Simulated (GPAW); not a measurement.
GPAW is run on Cr (Im-3m, 2 atoms in the cell), and the run fails. The aim is a self-consistent single point with DFT revPBE, plane waves, GPAW PAW datasets revPBE (gpaw-data 1.0.1).

Cell that was meant: a = 2.9475 Å, b = 2.9475 Å, c = 2.9475 Å, α = 90.00°, β = 90.00°, γ = 90.00°.

Part of the input:

```python
            xc='revPBE',
            kpts=(13, 13, 13),
            occupations={'name': 'methfessel-paxton', 'width': 0.1, 'order': 1},
            nbands=5,
            convergence={'density': 1e-05, 'energy': 1e-05},
            symmetry={'symmorphic': False, 'tolerance': 0.0005},
            maxiter=150,
```

The program printed (abridged):

```
Input parameters:
  convergence: {density: 1e-05,
                energy: 1e-05}
  kpts: [13 13 13]
  maxiter: 150
  mode: {ecut: 850,
         name: pw}
  nbands: 5
  occupations: {name: methfessel-paxton,
                order: 1,
                width: 0.1}
  spinpol: True
  symmetry: {symmorphic: False,
             tolerance: 0.0005}
  xc: revPBE

species:
  Cr:
    name: Chromium
    Z: 24.0
    valence: 6
    core: 18
    charge: 0.0
    file: Cr.revPBE.gz

    # Using partial waves for Cr as LCAO basis

Reference energy: -57171.998407  # eV

Spin-polarized calculation.
Initial magnetic moment: 6.000000

Traceback (most recent call last):
   [... frames left out ...]
ValueError: Too few bands!  Electrons: 12.000000, bands: 5
```

Question: From the messages shown, name the fault and mend the input.

Answer: The fault is too few bands; here the program stops on it instead of giving results. To fix it, raise the band count or leave it to the default. The program stopped before any SCF iteration.

An input that runs soundly differs in these lines (not the only fix; some lines may just follow from the change or write a value another way):
```diff
-            nbands=5,
+            nbands=-8,
```

With that input, the run converged in 21 iterations: free energy E − TS (from the program's reference atoms) -17.8046 eV; Fermi level (on the code's own zero) 9.87 eV; pressure -18.21 GPa; size of the cell's spin moment 0.00 μB (DFT revPBE, plane waves, GPAW PAW datasets revPBE (gpaw-data 1.0.1)).

On the sound input: the starting cell comes from a database of computed structures (which also holds hypothetical and non-ambient phases and stackings), without a prior relaxation at this level. Its lattice was rescaled by a random factor within 2.5 % of one. The starting moments vanished: the run ended non-magnetic, which need not be the lowest state. With a pressure of about -18 GPa the cell is away from its equilibrium volume at this level.
